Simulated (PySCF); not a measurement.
Gas-phase reaction: Si(OH)4 + 4 SiO = 2 H2SiO + 3 SiO2

Method: PySCF energies plus ideal-gas RRHO corrections (1 bar). † marks an energy on the PBE0/def2-TZVP geometry and frequencies; other levels use their own. MP2 and CCSD(T) freeze the core. 6-31G* has spherical d functions here. All species are closed-shell singlets. B3LYP is the form with VWN-RPA correlation. H2SiO: computed as isolated molecules; such fragments, hydroxides, amides, oligomers or adducts are transient or little studied in the gas. MP2 isn't extrapolated to the basis-set limit; its ΔH°(298 K) is 684.8 kJ in def2-SVP and 632.4 kJ in def2-TZVPP. CCSD(T) isn't extrapolated to the basis-set limit; its ΔH°(298 K) is 742.7 kJ in def2-SVP and 694.9 kJ in def2-TZVPP. The harmonic model lacks anharmonicity and excited electronic states, which grow with temperature; levels with a mode under 35 cm⁻¹ are left out. Internal rotation in Si(OH)4 is treated as a harmonic vibration of one conformer, which makes the entropy rough. Warning, large T1 diagnostic: H2SiO, SiO, SiO2 (CCSD(T)/def2-SVP†).

| level | ΔE electronic, kJ | ΔH°(298 K), kJ | ΔS°(298 K), J/K | ΔG°(2500 K), kJ |
|---|---|---|---|---|
| B3LYP/6-31G* | 705 | 674 | -6 | 701 |
| BLYP/def2-TZVP† | 602 | 569 | -11 | 610 |
| CCSD(T)/def2-SVP† | 776 | 743 | -11 | 784 |
| HF/6-31G* | 845 | 815 | -13 | 868 |
| MP2/def2-SVP† | 718 | 685 | -11 | 726 |
| MP2/def2-TZVPP† | 665 | 632 | -11 | 674 |
| PBE/def2-SVP | 647 | 615 | -11 | 654 |
| PBE0/def2-SVP† | 741 | 709 | -11 | 750 |
| r2SCAN/def2-TZVP† | 623 | 590 | -11 | 632 |
| LDA/def2-TZVP† | 676 | 643 | -11 | 684 |
| ωB97M-V/def2-TZVP† | 751 | 718 | -11 | 760 |
ΔH° is lowest at BLYP/def2-TZVP† and highest at HF/6-31G*. No reference value is set beside these.
